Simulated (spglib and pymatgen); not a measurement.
Here is the system:

```xyz
16
Lattice="-4.2569 4.2569 6.4513 4.2569 -4.2569 6.4513 4.2569 4.2569 -6.4513" Properties=species:S:1:pos:R:3 pbc="T T T"
Tl     1.2731     5.5300     4.4448
Tl     2.9838    -1.2731     2.0065
Tl     2.9838     1.2731     4.4448
Tl     1.2731     2.9838     2.0065
Tl    -1.2731     2.9838     4.4448
Tl     5.5300     1.2731     2.0065
Tl     5.5300    -1.2731     4.4448
Tl    -1.2731     5.5300     2.0065
Sn     0.0000     0.0000     0.0000
Sn     0.0000     0.0000     6.4513
Se     0.0000     0.0000     9.6770
Se     0.0000     0.0000     3.2257
Se     2.8521    -1.4049     6.4513
Se     1.4049     5.6618     0.0000
Se     1.4049     2.8521     6.4513
Se     2.8521     1.4049     0.0000
```

Task: Find the space group, the conventional cell and the occupied Wyckoff positions.

Result: Tetragonal, point group 4/mmm, Pearson symbol tI32; the primitive cell holds 16 atoms. Sites, in one of the equivalent choices of origin:

Space group I4/mcm (No. 140); a = b = 8.5138 Å, c = 12.9027 Å, α = β = γ = 90.00°

```
atom  site  symmetry       x       y       z
----  ----  --------  ------  ------  ------
Tl     16l       ..m  0.1495  0.3505  0.1555
Sn      4c     4/m..  0.0000  0.0000  0.0000
Se      4a       422  0.0000  0.0000  0.2500
Se      8h      m.2m  0.3350  0.1650  0.0000
```

The structure is the DFT-relaxed one (GGA, GGA+U or r2SCAN) of Materials Project entry mp-1105814. By spglib and pymatgen, symprec 0.01 Å.
